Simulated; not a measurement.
Cl3Ho (SMILES [Cl][Ho]([Cl])[Cl]), quintet, at a GFN2-xTB geometry (such geometries of metal compounds can be far from the true shape) (core potentials on Ho); PBE0/def2-SVP.

The program was given this input:
Input for the program:
```yaml
crystal:
  periodic: [false, false, false]
  atoms:
    - {symbol: Ho, position_ang: [-0.41920552, 0.07985112, 0.06111268]}
    - {symbol: Cl, position_ang: [1.92190005, -0.42877259, -0.18876481]}
    - {symbol: Cl, position_ang: [0.42942546, -1.39356414, 1.85034843]}
    - {symbol: Cl, position_ang: [-0.69916258, 1.50762939, -1.90243947]}
basis:
  gaussian:
    orbitals: def2-SVP
hamiltonian:
  xc: pbe0
magnetization: {spin_polarized: true, initial_magnetization: 4}
```

It wrote (shortened):

```
Functional definition: PBE0
basis functions trapped inside cores are left out: 1
1058 factors; integrals over basis functions are off by at most 1.1e-3 eV
mean field evaluation 1: about -63339.7741 eV, gradient 8.0e1 eV
mean field evaluation 2: about -62691.5749 eV, gradient 6.1e2 eV
mean field evaluation 4: about -63334.9402 eV, gradient 9.1e1 eV
mean field evaluation 8: about -63351.9101 eV, gradient 2.6e0 eV
mean field evaluation 16: about -63352.4114 eV, gradient 2.3e-1 eV
mean field evaluation 32: about -63352.4548 eV, gradient 2.1e-1 eV
mean field evaluation 64: about -63352.4738 eV, gradient 6.7e-2 eV
mean field -63352.48430932 eV, -2328.1608565115 hartree, gradient 5.0e-6 eV, S^2 6.005071; 4 other end points of the search recorded, 0 dependent functions left out
reference -63352.48435715 eV, -2328.1608582691 hartree; 47, 43 occupied and 84, 88 virtual orbitals, 1058 factors
Total energy: -63352.48435715 eV, -2328.1608582691 hartree
```
